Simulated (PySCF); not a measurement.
Gas-phase reaction: 3 AlOH + O2 → Al(OH)3 + Al2O2

Method: PySCF energies plus ideal-gas RRHO corrections (1 bar). † marks an energy on the PBE0/def2-TZVP geometry and frequencies. MP2 and CCSD(T) freeze the core. Open shells (unrestricted): O2 (multiplicity 3); the rest are closed-shell singlets. Al(OH)3: computed as isolated molecules; such fragments, hydroxides, amides, oligomers or adducts are transient or little studied in the gas. MP2 isn't extrapolated to the basis-set limit. CCSD(T) isn't extrapolated to the basis-set limit. Strong static correlation: Al2O2. Warning, large T1 diagnostic: Al2O2 (CCSD(T)/def2-SVP†).

CCSD(T)/def2-SVP† gives ΔH°(298 K) = -726 kJ.

Question: What do MP2/def2-SVP†, ωB97M-V/def2-TZVP†, HF/def2-TZVP† give?

Answer: MP2/def2-SVP†: -788 kJ; ωB97M-V/def2-TZVP†: -730 kJ; HF/def2-TZVP†: -575 kJ. For scale, ΔH°(298 K) is -726 kJ at this level, -730 kJ at ωB97M-V/def2-TZVP†, and runs from -1134 to -575 kJ over the 17 levels computed.
